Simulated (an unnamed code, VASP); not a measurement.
## Sn2Se3S (1T-SnSSe under 1T-SnSe2, AA') in two plane-wave programs

Wanted: the spread between two codes on one cell, functional and k mesh. Of the first pair: The structure shown is the start of the unnamed-code relaxation below; VASP solves that cell, so the two are compared at the walk's first step.

Method: plane waves, with VASP 6.6.1 beside it; PBE with D3(BJ), in the unnamed code.

## Step 1: Starting point

The cell holds 6 atoms: 3 Se, 2 Sn and 1 S. Cell: a = 3.828 Å, b = 3.827 Å, c = 45.408 Å, α = 90.0°, β = 90.0°, γ = 120.0°. Vacuum lies along c.

## Step 2: unnamed code: relaxation, PBE with D3(BJ)

The unnamed code runs on its default PAW (the set named soft_2) files.

The two programs are compared at the cell with which this relaxation starts, whose forces are those of its first step.

input.yaml

```yaml
crystal:
  lattice:
    - [3.8275, 0.0, 0.0]
    - [-1.91375, 3.314712233, 0.0]
    - [0.0, 0.0, 45.4083600638]
  atoms:
    - { symbol: Se, position: [0.6666666667, 0.3333333333, 0.4206273905] }
    - { symbol: Sn, position: [0.0, 0.0, 0.4460289647] }
    - { symbol: S, position: [0.3333333333, 0.6666666667, 0.465726377] }
    - { symbol: Se, position: [0.6666666667, 0.3333333333, 0.5328946253] }
    - { symbol: Sn, position: [0.3333333333, 0.6666666667, 0.5561336174] }
    - { symbol: Se, position: [0.0, 0.0, 0.5793726095] }
  periodic: [true, true, false]
kpoints:
  mp_grid: { grid: [12, 12, 1] }
hamiltonian:
  xc: pbe
  dispersion: d3bj
scf:
  occupations: { method: fermi_dirac, width: 0.05 }
  convergence: { dr2_threshold: 1.0e-09 }
relax:
  f_tol: 0.004
  max_steps: 90
  cell: {}
output:
  write_potential: true
  write_density: true
  volumetric_format: npy
```

The run is started by

```
$ dft run input.yaml --threads 2 --pin off --max-ram 3072MiB --backend cpu --events-out ev --progress --plain --runs-dir out
```

Numbers of over 12 decimals in the logs are rounded to 6 here.

Log:

```text
Warning: relax.cell: scf.convergence.dr2_threshold = 1e-9 eV is looser than the 2.02615320704e-10 eV advised for a relaxation that steers and ends on the stress (1e-10 eV for each atom of the cell: 6, times the square of relax.cell.stress_2d_tol = 0.05 N/m over 17.2 Å (the atoms' height at the walk's start and 5 Å past either face), 2.906e-2 GPa, over a crystal's default 0.05). What an SCF threshold leaves in a stress goes as its square root, and in the free energy as the threshold itself, and one threshold admits the most on a small cell: [figures from the program's tests cut] Set scf.convergence.dr2_threshold to 2.02615320704e-10 eV or tighter. [rest of the remark cut]
Engine: dft, aarch64-unknown-linux-gnu
Pseudopotentials: kind: paw
Pseudopotential: Se, paw, valence charge 16, recommended cutoff 420 eV (normal), Se.paw
Pseudopotential: Sn, paw, valence charge 14, recommended cutoff 420 eV (normal), Sn.paw
Pseudopotential: S, paw, valence charge 6, recommended cutoff 420 eV (normal), S.paw
Functional definition: PBE
  parameter kappa = 0.804
  parameter beta = 0.066725
  exchange = pbe_x(kappa = kappa, mu = beta*pi^2/3)
  correlation = pbe_c(beta = beta)
Crystal: 6 atoms, lattice volume = 576.099 Å³
Basis set: ecut = 420 eV, 11227 PW (Γ), exchange–correlation on 54×54×640 points (8 copies of the dense FFT grid, shifted against one another)
Bands: 50, of which v1, the nominal top of the filled ones, is band 41 counted from 1 (40 counted from 0)
Symmetry: 6 space group operations
Space group: P3m1 (ITA 156), of the structure as read, at distance tolerance 8.3e-5 Å
k-points: 19 of 144 (time reversal used)
Non-local potential: Se, projectors of the file, l = 0: 2, l = 1: 2, l = 2: 3, l = 3: 1
Non-local potential: Sn, projectors of the file, l = 0: 2, l = 1: 2, l = 2: 2, l = 3: 2
Non-local potential: S, projectors of the file, l = 0: 2, l = 1: 2, l = 2: 2
PAW form: soft (Blöchl's): semilocal exchange-correlation on the pseudo side does not see the compensation charge
PAW one-centre angular grid: Se, 590 points (default); XC on 64 Gauss nodes
PAW one-centre angular grid: Sn, 590 points (default); XC on 64 Gauss nodes
PAW one-centre angular grid: S, 110 points (default); XC on 64 Gauss nodes
Initial density: superposition of atomic densities (neutral atoms: chi_scale 0, normalization atom), corrected by the library's trained network
Initial wavefunctions: pseudopotential atomic-orbital guess
Functional: x = pbe(κ = 0.804, μ = 0.219515), c = pbe(β = 0.066725)
SCF iter   1: F=—  HF=-29356.107763 eV  |F-HF|=—  |Δ(HF+E_count)|=         —  Δρ=2.21e-3  dr2=5.64e-2  ethr=1.77e-3  ⟨swp⟩=16.7  Hψ=6371  notcnv=0  defer=18
preconditioner: auto → Resta (q_TF=auto, 1.971 Å⁻¹)  ε∞=1.4  [insulator: Δε(μ)=0.772 eV  Ē_g=16.915 eV  σ=0.050 eV  W_gap=1.00  n_scr=70 (ndim 8)  ℏωp=11.2 eV  f_vac=0.760  D(μ)=0.00/eV (n_scr^D=0)  ε∞_Penn≈1.4  vacuum switching on, ρ_ref=2.1e-2 e/Å³]
SCF iter   2: F=—  HF=-29356.095743 eV  |F-HF|=—  |Δ(HF+E_count)|=   1.20e-2  Δρ=9.00e-4  dr2=3.05e-2  ethr=6.88e-5  ⟨swp⟩=4.4  Hψ=2252  notcnv=0  defer=69
SCF iter   3: F=—  HF=-29356.093553 eV  |F-HF|=—  |Δ(HF+E_count)|=   2.19e-3  Δρ=5.73e-4  dr2=1.38e-2  ethr=3.72e-5  ⟨swp⟩=3.5  Hψ=1536  notcnv=0  defer=69
SCF iter   4: F=—  HF=-29356.092182 eV  |F-HF|=—  |Δ(HF+E_count)|=   1.37e-3  Δρ=3.05e-4  dr2=2.01e-3  ethr=1.68e-5  ⟨swp⟩=2.6  Hψ=1195  notcnv=0  defer=69
SCF iter   5: F=—  HF=-29356.092175 eV  |F-HF|=—  |Δ(HF+E_count)|=   6.61e-6  Δρ=1.48e-4  dr2=9.09e-4  ethr=2.45e-6  ⟨swp⟩=2.9  Hψ=1447  notcnv=0  defer=69
SCF iter   6: F=—  HF=-29356.092089 eV  |F-HF|=—  |Δ(HF+E_count)|=   8.62e-5  Δρ=5.27e-5  dr2=1.46e-5  ethr=1.11e-6  ⟨swp⟩=2.5  Hψ=1089  notcnv=0  defer=69
SCF iter   7: F=—  HF=-29356.092141 eV  |F-HF|=—  |Δ(HF+E_count)|=   5.16e-5  Δρ=2.47e-5  dr2=2.70e-6  ethr=1.78e-8  ⟨swp⟩=3.3  Hψ=2171  notcnv=0  defer=66
SCF iter   8: F=—  HF=-29356.092190 eV  |F-HF|=—  |Δ(HF+E_count)|=   4.96e-5  Δρ=6.76e-6  dr2=4.52e-7  ethr=3.29e-9  ⟨swp⟩=3.1  Hψ=2039  notcnv=0  defer=66
SCF iter   9: F=—  HF=-29356.092190 eV  |F-HF|=—  |Δ(HF+E_count)|=   3.61e-8  Δρ=1.97e-6  dr2=3.02e-8  ethr=5.51e-10  ⟨swp⟩=3.1  Hψ=1698  notcnv=0  defer=66
SCF iter  10: F=—  HF=-29356.092190 eV  |F-HF|=—  |Δ(HF+E_count)|=   8.13e-9  Δρ=8.47e-7  dr2=6.75e-9  ethr=3.69e-11  ⟨swp⟩=3.1  Hψ=2077  notcnv=0  defer=66
[...]
Crystal: 6 atoms, lattice volume = 565.476 Å³
[...]
preconditioner: auto → Resta (q_TF=auto, 1.978 Å⁻¹)  ε∞=1.8  [insulator: Δε(μ)=0.593 eV  Ē_g=9.629 eV  σ=0.050 eV  W_gap=0.99  n_scr=70 (ndim 8)  ℏωp=8.8 eV  f_vac=0.722  D(μ)=0.01/eV (n_scr^D=0)  ε∞_Penn≈1.8  vacuum switching on, ρ_ref=6.7e-3 e/Å³]
[...]
SCF iter   6: F=—  HF=-29361.488524 eV  |F-HF|=—  |Δ(HF+E_count)|=   8.83e-9  Δρ=1.48e-6  dr2=2.41e-8  ethr=1.83e-10  ⟨swp⟩=1.4  Hψ=1004  notcnv=0
SCF iter   7: F=-29361.488524 eV  HF=-29361.488524 eV  |F-HF|=5.68e-10  |Δ(HF+E_count)|=   2.05e-9  Δρ=4.57e-7  dr2=9.89e-10  ethr=1.22e-12  ⟨swp⟩=10.7  Hψ=7231  notcnv=0
SCF 10 converged in 7 iterations: F = -29361.488524 eV  dr2 = 9.89e-10
relax step  10: F+E_penalty+E_count = -29361.48852446 eV  Δ(F+E_penalty+E_count) = +1.347e-5 eV  max|allowed force component| = 3.303e-4 eV/Å  Δτ_max = 0.0018 Å  P = +0.001 N/m  Ω = 565.476 Å³  energy of the carried Pulay correction = +1.175e-3 eV  fix = [c, alpha, beta]  reactions: c +0.000 N/m  (7 SCF iters, accepted)
Initial wavefunctions: pseudopotential atomic-orbital guess (no wavefunctions were taken with the density)
iter 1 solved again at ethr=4.53e-7 eV; its pass at ethr=3.10e-3 eV (dr2=3.71e-4 eV) is discarded
SCF iter   1: F=—  HF=-29361.487840 eV  |F-HF|=—  |Δ(HF+E_count)|=         —  Δρ=9.53e-6  dr2=1.02e-7  ethr=4.53e-7  ⟨swp⟩=6.0  Hψ=9040  notcnv=0
eigensolver tolerance schedule: the retry pair's looser diagonalisation over-reported the residual by 3625.31 of it (diagonalisation noise at 1.13 of the residual, at the tolerance the schedule requests for it); recorded, not acted on — ethr = c·dr2/N_el stays at c = 1.0e-1
SCF iter   2: F=—  HF=-29361.487900 eV  |F-HF|=—  |Δ(HF+E_count)|=   5.96e-5  Δρ=4.90e-6  dr2=3.97e-8  ethr=1.25e-10  ⟨swp⟩=5.2  Hψ=3073  notcnv=0
SCF iter   3: F=—  HF=-29361.487900 eV  |F-HF|=—  |Δ(HF+E_count)|=   5.22e-8  Δρ=2.12e-6  dr2=1.69e-8  ethr=4.84e-11  ⟨swp⟩=2.6  Hψ=1518  notcnv=0
SCF iter   4: F=—  HF=-29361.487900 eV  |F-HF|=—  |Δ(HF+E_count)|=   1.17e-8  Δρ=9.04e-7  dr2=2.64e-8  ethr=2.06e-11  ⟨swp⟩=2.7  Hψ=1310  notcnv=0
SCF iter   5: F=—  HF=-29361.487900 eV  |F-HF|=—  |Δ(HF+E_count)|=   1.34e-9  Δρ=4.67e-7  dr2=2.65e-9  ethr=2.06e-11  ⟨swp⟩=2.4  Hψ=1253  notcnv=0
SCF iter   6: F=—  HF=-29361.487900 eV  |F-HF|=—  |Δ(HF+E_count)|=  2.04e-10  Δρ=2.01e-7  dr2=1.56e-9  ethr=3.23e-12  ⟨swp⟩=2.6  Hψ=1383  notcnv=0
SCF iter   7: F=-29361.487900 eV  HF=-29361.487900 eV  |F-HF|=0.00e0  |Δ(HF+E_count)|=  3.42e-10  Δρ=6.31e-8  dr2=4.72e-11  ethr=1.22e-12  ⟨swp⟩=13.8  Hψ=6288  notcnv=0
SCF 11 converged in 7 iterations: F = -29361.487900 eV  dr2 = 4.72e-11
relax step  11: F+E_penalty+E_count = -29361.48789978 eV  Δ(F+E_penalty+E_count) = +6.247e-4 eV  max|allowed force component| = 4.086e-4 eV/Å  Δτ_max = 0.0000 Å  P = -0.037 N/m  Ω = 565.476 Å³  fix = [c, alpha, beta]  reactions: c -0.000 N/m  stress off target by 3.74e-2 N/m on what of the cell is left free  SCF on the basis re-selected at this cell (its energy is not comparable with the rows above)  (7 SCF iters)
basis re-selected at this cell: Δ(F+E_penalty+E_count) = +6.247e-4 eV, ΔP = -0.039 N/m vs the last step (what re-selecting the basis moved, of the pressure what is left beyond the Pulay correction that the steps carried, after the strain that the cell walked since its last selection, with what the two solves' SCF thresholds leave and, on support functions, any second-order correction that the steps lacked; it is no m [...]
SCF converged after 7 iterations
Free energy (F): -29361.487900 eV
Harris-Foulkes:  -29361.487900 eV  (|F-HF|=0.00e0)
Internal energy: -29361.487719 eV  (E = F + TS)
E sigma→0 (E₀):  -29361.487810 eV
Entropy (-TS):   -0.000180 eV (-0.030 meV/atom)
Fermi energy:    -5.505418 eV
--- Per-component energies (eV) ---
  E_band       = -2473.118949
  E_kinetic    = 836.157929
  E_local      = -373573.261723  (includes V_loc(G=0)·N_el)
  E_nonlocal   = -1820.240690
  E_hartree    = 186364.535972
  E_xc         = -1171.441800
  E_vxc        = -570.433056  (∫ρ·V_xc dr)
  E_paw        = -14616.956999  (= ΣΔE_a)
  E_vpaw       = -74.409968  (= ΣTr[D̂ρ^β])
  E_aug_tail   = -0.001833  (compensation charges beyond the density's cutoff)
  E_ewald      = 174621.513895
  E_disp       = -1.792470  (pairwise vdW)
  E_smearing   = -0.000180  (= −TS)
  E_closure    = -0.000000  (closes the sum)
  Σ components = -29361.487900   (vs F -29361.487900, Δ=0.00e0)
--- Forces (eV/Å), atoms counted from 1 ---
  atom   1  Se     0.00000000     0.00000000    -0.00031625
  atom   2  Sn    -0.00000000     0.00000000     0.00003254
  atom   3  S     -0.00000000    -0.00000000    -0.00016355
  atom   4  Se    -0.00000000    -0.00000000    -0.00002857
  atom   5  Sn     0.00000000     0.00000000     0.00006601
  atom   6  Se     0.00000000     0.00000000     0.00040836
  max |Σ_I F_I| component: 1.46e-6 eV/Å
--- 2D stress c σ (N/m, compression-positive) ---
       -0.037387       0.000000      -0.000000
        0.000000      -0.037387      -0.000000
       -0.000000      -0.000000      -0.000000
  P = ½ c Tr σ = -0.0374 N/m
--- Band table (eV; the first three rows and the last of 19) ---
  k-point 0: bands = [... 37 lower, -6.1920, -6.1920, -5.8936, -5.8936, -4.6321, -3.7056, -2.9441, -2.5959, ... 5 higher]
  k-point 1: bands = [... 37 lower, -6.5029, -6.2057, -6.1993, -5.8352, -4.2127, -3.5399, -2.5268, -2.1747, ... 5 higher]
  k-point 2: bands = [... 37 lower, -6.9459, -6.3142, -6.2678, -5.8435, -3.9329, -3.5200, -2.1478, -1.7878, ... 5 higher]
  k-point 18: bands = [... 37 lower, -7.2337, -7.1589, -6.8318, -6.5370, -4.1613, -4.0076, -1.0121, -0.7564, ... 5 higher]
  the weakly bound empty levels are not read free of the cell's end (no_gap_told)
--- Relaxed structure (10 steps of the walk, 10 accepted, 1 SCFs on fresh bases) ---
  F+E_penalty+E_count = -29361.48789978 eV   max|allowed force component| = 4.086e-4 eV/Å   (the final SCF, on the basis selected at the relaxed cell)
  cell:  # Å, volume = 565.4760 Å³
    - [3.792048, 0, 0]
    - [-1.896024, 3.284010, 0]
    - [0, 0, 45.4083600638]
  atoms:
    - { symbol: Se, position: [0.666667, 0.333333, 0.401128] }
    - { symbol: Sn, position: [0, 0, 0.436468] }
    - { symbol: S, position: [0.333333, 0.666667, 0.468392] }
    - { symbol: Se, position: [0.666667, 0.333333, 0.529481] }
    - { symbol: Sn, position: [0.333333, 0.666667, 0.564945] }
    - { symbol: Se, position: [0, 0, 0.600370] }
```

It took 11 min on 2 threads of Arm Neoverse N1, shared host; peak memory 0.97 GiB.

## Step 3: VASP: single point, PBE with D3(BJ), start cell, pair 1

The same cell, functional, mesh and smearing now go to VASP, with its own data sets.

Lines of VASP's logs that name or quote its potential files are left out.

INCAR

```
SYSTEM = Sn2Se3S
PREC = Accurate
ENCUT = 400
EDIFF = 1E-06
NELM = 120
ISMEAR = -1
SIGMA = 0.05
LREAL = .FALSE.
ALGO = Normal
GGA = PE
IVDW = 12
NBANDS = 32
LORBIT = 11
LWAVE = .FALSE.
LCHARG = .FALSE.
ISIF = 2
LDIPOL = .TRUE.
IDIPOL = 3
DIPOL = 0.5 0.5 0.5
LVHAR = .TRUE.
LASPH = .TRUE.
GGA_COMPAT = .FALSE.
EFERMI = MIDGAP
NELMDL = -8
KPAR = 2
```

POSCAR

```
Sn2Se3S
1.0
    3.8275000000      0.0000000000      0.0000000000
   -1.9137500000      3.3147120000      0.0000000000
    0.0000000000      0.0000000000     45.4083600000
Se Sn S
3 2 1
Direct
    0.6666666667      0.3333333333      0.4206273911
    0.6666666667      0.3333333333      0.5328946256
    0.0000000000      0.0000000000      0.5793726089
    0.0000000000      0.0000000000      0.4460289691
    0.3333333333      0.6666666667      0.5561336283
    0.3333333333      0.6666666667      0.4657263773
```

KPOINTS

```
Automatic mesh
0
Gamma
12 12 1
0 0 0
```

The projector-augmented-wave data sets are Se, Sn_d and S (PBE family, release 64).

The run is started by

```
$ mpirun -np 2 vasp_std
```

Log:

```text
[banner, memory and clock lines left out]
running    2 mpi-ranks, on    1 nodes
 distrk:  each k-point on    1 cores,    2 groups
 distr:  one band on    1 cores,    1 groups

 POSCAR found type information on POSCAR SeSnS
 POSCAR found :  3 types and       6 ions
 LDA part: xc-table for (Slater+PW92), standard interpolation
 POSCAR, INCAR and KPOINTS ok, starting setup
 FFT: planning ... GRIDC
 FFT: planning ... GRID_SOFT
 FFT: planning ... GRID
 WAVECAR not read
 entering main loop
       N       E                     dE             d eps       ncg     rms          rms(c)
DAV:   1     0.401448836904E+03    0.40145E+03   -0.19777E+04  1552   0.108E+03
DAV:   2     0.313090364276E+02   -0.37014E+03   -0.36474E+03  1656   0.264E+02
DAV:   3    -0.178381514801E+02   -0.49147E+02   -0.48797E+02  1472   0.122E+02
DAV:   4    -0.197254649165E+02   -0.18873E+01   -0.18812E+01  1592   0.278E+01
DAV:   5    -0.197842631894E+02   -0.58798E-01   -0.58781E-01  1712   0.447E+00
DAV:   6    -0.197862217403E+02   -0.19586E-02   -0.19584E-02  1800   0.813E-01
DAV:   7    -0.197862802574E+02   -0.58517E-04   -0.58516E-04  1896   0.114E-01
DAV:   8    -0.197862809269E+02   -0.66942E-06   -0.66899E-06  1640   0.144E-02    0.133E+01
DAV:   9    -0.188078625820E+02    0.97842E+00   -0.16058E+00  1664   0.129E+01    0.836E+00
DAV:  10    -0.187066025820E+02    0.10126E+00   -0.13696E+00  1744   0.733E+00    0.152E+00
DAV:  11    -0.186683035278E+02    0.38299E-01   -0.29927E-01  1624   0.536E+00    0.634E-01
DAV:  12    -0.186689520302E+02   -0.64850E-03   -0.14779E-02  1608   0.110E+00    0.266E-01
DAV:  13    -0.186688944149E+02    0.57615E-04   -0.14357E-03  1856   0.268E-01    0.188E-01
DAV:  14    -0.186690187502E+02   -0.12434E-03   -0.27706E-04  1640   0.102E-01    0.922E-02
[...]
DAV:  19    -0.186691953292E+02   -0.31468E-04   -0.12508E-06  1096   0.485E-03    0.205E-03
DAV:  20    -0.186692262838E+02   -0.30955E-04   -0.10428E-06  1136   0.318E-03    0.140E-03
DAV:  21    -0.186692588553E+02   -0.32572E-04   -0.23902E-06  1152   0.322E-03    0.159E-03
DAV:  22    -0.186692679067E+02   -0.90514E-05   -0.30681E-07  1048   0.179E-03    0.202E-03
DAV:  23    -0.186692739316E+02   -0.60249E-05   -0.16088E-07  1008   0.163E-03    0.667E-04
DAV:  24    -0.186692755288E+02   -0.15972E-05   -0.31284E-08  1064   0.835E-04    0.651E-04
DAV:  25    -0.186692781582E+02   -0.26294E-05   -0.27252E-08   992   0.689E-04    0.593E-04
DAV:  26    -0.186692790639E+02   -0.90567E-06   -0.99410E-09  1016   0.441E-04
   1 F= -.20646486E+02 E0= -.20646475E+02  d E =-.215140E-04
```

[end of part 1 of 2]

[Lines on the potential files, build, host, timing and source positions are cut from VASP's logs without a mark.]

[Logs are printed without paths, hosts, clocks, repeated set-up lines and the standing remarks that a program may print on its own settings, such as how far it seeks lower states.]

[Hosts, paths, dates, database ids (printed as entryN), source tags and the programs' standing remarks are cut or masked in the printed files.]

[VASP runs that did not converge can be left out without a line of their own.]
